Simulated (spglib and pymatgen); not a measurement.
# Hf2InC in P6₃/mmc

```cif
data_C2Hf4In2
_chemical_formula_sum 'Hf4 In2 C2'
_space_group_name_H-M_alt 'P63/mmc'
_space_group_IT_number 194
_space_group_name_Hall '-P 6c 2c'
_cell_length_a 3.31007
_cell_length_b 3.31007
_cell_length_c 14.77339
_cell_angle_alpha 90.000
_cell_angle_beta 90.000
_cell_angle_gamma 120.000
loop_
_atom_site_label
_atom_site_type_symbol
_atom_site_symmetry_multiplicity
_atom_site_Wyckoff_symbol
_atom_site_fract_x
_atom_site_fract_y
_atom_site_fract_z
_atom_site_occupancy
Hf1 Hf 4 f 0.33333 0.66667 0.08226 1
In1 In 2 d 0.66667 0.33333 0.25000 1
C1 C 2 a 0.00000 0.00000 0.00000 1
```

### Question
Describe the stacking of atomic layers parallel to (110) and the surface mesh of an ideal cut.

### Answer
Surface mesh 5.733 Å × 14.773 Å, angle 90.0°, area 84.70 Å². The stacking repeats (up to a lateral shift) every 1.655 Å. Layers (atoms within 0.1 Å grouped), per mesh:

```csv
layer,height (Å),atoms,gap to next (Å)
1,0.00,Hf4 In2 C2,1.66
```

Coordinates from mp-22156 of the Materials Project (computed, not measured). Worked out with spglib and pymatgen to 0.01 Å.
